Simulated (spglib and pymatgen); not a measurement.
## SrCoO3 in Pm-3m

Space group Pm-3m (No. 221); a = b = c = 3.885 Å, α = β = γ = 90.00°

| atom | site | symmetry | x | y | z |
|---|---|---|---|---|---|
| Sr | 1b | m-3m | 0.5000 | 0.5000 | 0.5000 |
| Co | 1a | m-3m | 0.0000 | 0.0000 | 0.0000 |
| O | 3d | 4/mm.m | 0.0000 | 0.0000 | 0.5000 |

The cell is strained by -2 % along [110]; perpendicular directions and fractional coordinates are kept.

Q: What space group results, and how do the sites split?

A: Orthorhombic, point group mmm (order 8, from 48), Pearson symbol oS10. (No energy is implied.) Sites in one of the equivalent settings:

Space group Cmmm (No. 65); a = 5.3844 Å, b = 5.4943 Å, c = 3.8851 Å, α = β = γ = 90.00°

| atom | site | symmetry | x | y | z |
|---|---|---|---|---|---|
| Sr | 2c | mmm | 0.0000 | 0.5000 | 0.5000 |
| Co | 2a | mmm | 0.0000 | 0.0000 | 0.0000 |
| O | 2d | mmm | 0.5000 | 0.5000 | 0.5000 |
| O | 4e | ..2/m | 0.2500 | 0.2500 | 0.0000 |

Coordinates from mp-505766 of the Materials Project (computed, not measured). (spglib and pymatgen; tolerance 0.01 Å.)
